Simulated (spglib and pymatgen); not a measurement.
Space group P6₃/mmc (No. 194); a = b = 6.354 Å, c = 4.848 Å, α = β = 90.00°, γ = 120.00°

```
atom  site  symmetry       x       y       z
----  ----  --------  ------  ------  ------
Sc      2c      -6m2  0.3333  0.6667  0.2500
Cd      6h       mm2  0.3318  0.1659  0.2500
```

In the conventional cell, repeated periodically, the Cd atom at (0.3318, 0.1659, 0.2500) of the first cell is removed; no atom relaxes.

### Question
What space group results, and how do the sites split?

### Answer
Orthorhombic, point group mm2 (order 4, from 24), Pearson symbol oS14. Geometry alone; nothing is said of energy. Sites in one of the equivalent settings:

Space group Amm2 (No. 38); a = 4.848 Å, b = 6.354 Å, c = 11.006 Å, α = β = γ = 90.00°

```csv
atom,site,symmetry,x,y,z
Sc,2b,mm2,0.5000,0.5000,0.1667
Sc,2a,mm2,0.0000,0.0000,0.3333
Cd,4e,m..,0.5000,0.2511,0.4170
Cd,4d,m..,0.0000,0.2489,0.0830
Cd,2a,mm2,0.0000,0.0000,0.8341
```

Structure: Materials Project mp-30494, relaxed with DFT. By spglib and pymatgen, symprec 0.01 Å.
